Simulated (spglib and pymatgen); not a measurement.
Consider the following.

```
Ce2InPd2
1.0
    7.82403     0.00000     0.00000
    0.00000     7.82403     0.00000
    0.00000     0.00000     3.85444
Ce In Pd
4 2 4
Cartesian
  2.54524   6.45725   1.92722
  5.27879   1.36678   1.92722
  1.36678   2.54524   1.92722
  6.45725   5.27879   1.92722
  0.00000   0.00000   0.00000
  3.91201   3.91201   0.00000
  2.89982   1.01219   0.00000
  4.92421   6.81184   0.00000
  6.81184   2.89982   0.00000
  1.01219   4.92421   0.00000
```

Problem. Determine the space group and list the independent atoms.

Solution. Tetragonal, point group 4/mmm, Pearson symbol tP10; the primitive cell holds 10 atoms. Sites, in one of the equivalent choices of origin:

Space group P4/mbm (No. 127); a = 7.824 Å, b = 7.824 Å, c = 3.854 Å, α = 90.00°, β = 90.00°, γ = 90.00°

| atom | site | symmetry | x | y | z |
|---|---|---|---|---|---|
| Ce | 4h | m.2m | 0.1747 | 0.3253 | 0.5000 |
| In | 2a | 4/m.. | 0.0000 | 0.0000 | 0.0000 |
| Pd | 4g | m.2m | 0.3706 | 0.1294 | 0.0000 |

The structure is the DFT-relaxed one (GGA, GGA+U or r2SCAN) of Materials Project entry mp-20165. Worked out with spglib and pymatgen to 0.01 Å.
